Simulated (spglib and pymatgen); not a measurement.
Total pair distribution g(r) of the ideal crystal, all pairs weighted alike, broadened by a Gaussian of σ = 0.08 Å:

```
r (Å) | g(r)
      2.0 |  0.00
      2.1 |  0.03
      2.2 | ### 0.47
      2.3 | ############ 2.03
      2.4 | ################## 3.05
      2.5 | ######## 1.40
      2.6 | #### 0.65
      2.7 | ################### 3.23
      2.8 | ############################## 5.01
      2.9 | ############### 2.54
      3.0 | #### 0.65
      3.1 |  0.07
      3.2 |  0.00
      3.3 |  0.00
      3.4 |  0.00
      3.5 |  0.00
      3.6 |  0.00
      3.7 |  0.00
      3.8 |  0.04
      3.9 | # 0.21
      4.0 | ###### 1.08
      4.1 | ############# 2.23
      4.2 | ########## 1.60
      4.3 | ############ 1.97
      4.4 | ############# 2.23
      4.5 | ##### 0.86
      4.6 | #### 0.59
      4.7 | ########### 1.91
      4.8 | ########### 1.84
      4.9 | #### 0.63
      5.0 | # 0.14
      5.1 | # 0.21
      5.2 | ##### 0.88
      5.3 | ########## 1.63
      5.4 | ######### 1.50
      5.5 | ########## 1.72
      5.6 | ####### 1.09
      5.7 | # 0.21
      5.8 |  0.01
      5.9 |  0.06
      6.0 | ## 0.29
```

Task: To which candidate does the pair distribution belong?
(A) TiNbFe4, P-3m1 (No. 164), a = b = 4.7358 Å, c = 7.8450 Å, α = β = 90.00°, γ = 120.00°
(B) ZrNbFe4, F-43m (No. 216), a = b = c = 7.0017 Å, α = β = γ = 90.00°
(C) NbFeO4, Pnc2 (No. 30), a = 5.0459 Å, b = 4.7326 Å, c = 5.7177 Å, α = β = γ = 90.00°

Result: A, TiNbFe4, P-3m1 (No. 164), a = b = 4.7358 Å, c = 7.8450 Å, α = β = 90.00°, γ = 120.00°

Other candidates: ZrNbFe4, DFT-relaxed, Materials Project mp-1215224; NbFeO4, DFT-relaxed, Materials Project mp-1220416.

Coordinates from mp-1216848 of the Materials Project (computed, not measured). By spglib and pymatgen, symprec 0.01 Å.
